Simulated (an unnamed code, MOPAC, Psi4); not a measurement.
Gas-phase reaction in SMILES: Cc1cccnc1 [3-methylpyridine] + 6 C (CH4) + N (NH3) -> 2 C=C (C2H4) [ethene] + C=N (CH3N) + 3 CC (C2H6) + CN (CH5N) [methanamine]

Quantity: bond separation energy (enthalpy at 298 K), in kcal/mol. Conventions: PM7 with its own dispersion and hydrogen-bond terms; 6-311+G** with 5d; dispersion terms only where a functional's name holds one; non-relativistic; six Cartesian d functions in 6-31G* and its kin unless marked 5d; no spin-orbit coupling. First-principles rows: single points at B3LYP-D3(BJ) geometries (unnamed code), with unscaled harmonic terms from B3LYP/6-31G* (unnamed code) at its own minima. Semi-empirical rows: MOPAC heats of formation at their own minima for 298 K.

Measured values: Active Thermochemical Tables 1.112 (ions: stationary electron), as tabulated in the package chemicals; CRC Handbook, as tabulated in the package chemicals; they hold spin-orbit and core effects, anharmonicity. 

Value to compare with, the measured value: 73.6 kcal/mol.

```csv
level,program,bond separation energy (enthalpy at 298 K) (kcal/mol),error
PM3,MOPAC,55.1,-18.5
PM6,MOPAC,61.1,-12.5
PM7,MOPAC,61.1,-12.5
PBE/3-21G,unnamed code,75.2,1.6
B3LYP/6-31G,unnamed code,77.6,4.0
B3LYP/6-31G*,unnamed code,76.0,2.4
wB97X-D/6-311+G**,Psi4,71.4,-2.2
wB97M-V/def2-TZVPD,unnamed code,72.1,-1.5
```

Among the 7 habitual levels, PM3 lies farthest from the measured value (-18.5 kcal/mol) and PBE/3-21G nearest (1.6); 3 of 7 lie above it, and their mean absolute error is 7.7 kcal/mol, the median 4.0. One case shows no general order.

The levels are drawn from those run, B3LYP/6-31G* more often than the rest, none by its result; left out are runs that failed, that the program found above a lower state of the same kind, or whose <S^2> lies over 0.5 above the pure value.
